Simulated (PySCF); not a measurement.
Gas-phase reaction: 3 SnH₂Cl₂ + SnF₂ = 2 SnH₂ + 2 SnHCl₃ + F₂

Method: PySCF energies plus ideal-gas RRHO corrections (1 bar). † marks an energy on the PBE0/def2-TZVP geometry and frequencies. CCSD(T) freezes the core. All species are closed-shell singlets. Sn: scalar-relativistic def2 core potential, no spin-orbit coupling. SnH₂Cl₂, SnH₂, SnHCl₃: computed as isolated molecules; such fragments, hydroxides, amides, oligomers or adducts are transient or little studied in the gas. CCSD(T) isn't extrapolated to the basis-set limit.

ωB97M-V/def2-TZVP† gives ΔH°(298 K) = 854 kJ.

**Question.** What do CCSD(T)/def2-SVP†, r2SCAN/def2-TZVP†, PBE/def2-TZVP† give?

**Answer.** CCSD(T)/def2-SVP†: 797 kJ; r2SCAN/def2-TZVP†: 866 kJ; PBE/def2-TZVP†: 826 kJ. For scale, ΔH°(298 K) is 854 kJ at this level, 867 kJ at ωB97X-V/def2-TZVP†, and runs from 635 to 889 kJ over the 18 levels computed.
